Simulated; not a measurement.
Some atoms of an NVE trajectory of LaB6 (CaB6 type), cell La8B48, started from the crystal [in the run: it stayed crystalline; mean temperature 2771 K (target 2740 K); density 4.35 g/cm³, volume +8 % from the start crystal's; mean pressure 1.0 GPa against a target of 0]; time step 1.0 fs, velocity Verlet. Calculation: PBE (plane waves, PAW). On the run's last frame a denser k-mesh moved the forces by 0.060 eV/Å rms, the static pressure by 0.04 GPa and the free energy by 3 meV/atom, which is about how far such values are converged.

| atom | mass (u) | x y z (Å) | v (Å/fs) | F (eV/Å) |
|---|---|---|---|---|
| B8 | 10.810 | 3.56321 2.32856 5.86844 | 0.017110 0.000509 -0.005490 | -0.1359 0.3315 1.0310 |
| La14 | 138.905 | 0.05729 0.24753 3.79020 | 0.005211 -0.001102 -0.006167 | 0.0223 -0.1784 0.0871 |
| B24 | 10.810 | 2.20932 7.76043 6.43018 | -0.010449 -0.012855 -0.010893 | 1.3776 -0.2326 -1.7779 |
| B31 | 10.810 | 6.42662 3.68809 1.84623 | 0.010550 0.024621 0.014622 | 0.1217 -1.9716 -0.6949 |
| B34 | 10.810 | 6.66631 2.18638 0.60279 | -0.000095 0.014396 -0.018227 | -1.4499 0.3132 0.0816 |
| La42 | 138.905 | 4.15503 0.42142 3.73305 | -0.000222 0.000857 -0.005653 | 0.5439 -1.8108 0.9909 |

Task: Give their positions one step later.

Result: x' = x + vΔt + FΔt²/(2m), with 1 eV/(Å·u) = 0.0096485 Å/fs².
```tsv
atom	x' y' z' (Å)
B8	3.58026 2.32922 5.86341
La14	0.06250 0.24642 3.78404
B24	2.19948 7.74747 6.41849
B31	6.43722 3.71183 1.86054
B34	6.66557 2.20091 0.58460
La42	4.15483 0.42221 3.72743
```
